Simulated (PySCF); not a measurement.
**A small calculation by hand: oscillator strength and radiative lifetime**

C₃H₁₁ClSi₂, SMILES CC[Si@@](C)([SiH3])Cl.

Coordinates come from a r2SCAN-D4/def2-SVP optimisation. The structure was generated by enumeration; whether it is a known compound was not checked. Other conformers were not sampled.

TDA-M06-2X/def2-SVPD run with PySCF puts the first singlet state with f over 0.02 at 6.59 eV (vertical), with the transition dipole (-0.157, -0.177, -0.402) in atomic units.

**Question.** Find the oscillator strength, the wavelength and the radiative lifetime that this transition would have in vacuum if emission retraced absorption.

**Answer.** 
|μ|² = 0.2176 au, so |μ| = 1.19 D. ΔE = 6.59/27.211 = 0.2422 hartree. f = (2/3) ΔE |μ|² = 0.035 (the program prints 0.035).
λ = 1239.84/6.59 = 188 nm; ν = 53152 cm⁻¹.
Einstein's coefficient A = 0.6670 ν² f s⁻¹ (ν in cm⁻¹) = 6.6e7 s⁻¹, so τ = 1/A = 15 ns. This state is S1. The figure is the radiative limit of this one transition; relaxation, internal conversion, crossing to triplets and a medium change what is measured.
